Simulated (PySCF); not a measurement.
Gas-phase reaction: Ti(OH)4 + 2 HCl → TiCl2(OH)2 + 2 OH + H2

Energies from PySCF (xtb for GFN2), thermal terms from the rigid-rotor harmonic-oscillator model, ideal gas at 1 bar. † marks an energy on the PBE0/def2-TZVP geometry and frequencies; other levels use their own. MP2 and CCSD(T) freeze the core. Open shells (unrestricted): OH (multiplicity 2); the rest are closed-shell singlets. GFN2 has no spin-polarisation term. Spin-orbit splitting is ignored; it lowers the true energy and changes the entropy of OH. Ti(OH)4, TiCl2(OH)2: computed as isolated molecules; such fragments, hydroxides, amides, oligomers or adducts are transient or little studied in the gas. MP2 isn't extrapolated to the basis-set limit. CCSD(T) isn't extrapolated to the basis-set limit. Warning, large T1 diagnostic: Ti(OH)4, TiCl2(OH)2 (CCSD(T)/def2-SVP†). Warning, point group unlike the PBE0 one: TiCl2(OH)2 (GFN2-xTB).

```
level              ΔH°(298 K), kJ
-----------------  --------------
CCSD(T)/def2-SVP†             475
GFN2-xTB                      645
MP2/def2-SVP†                 ___
PBE/def2-SVP                  ___
PBE0/def2-TZVP                481
```

Question: Fill in the missing entries.

Answer: 
- MP2/def2-SVP†, ΔH°(298 K), kJ: 510
- PBE/def2-SVP, ΔH°(298 K), kJ: 519
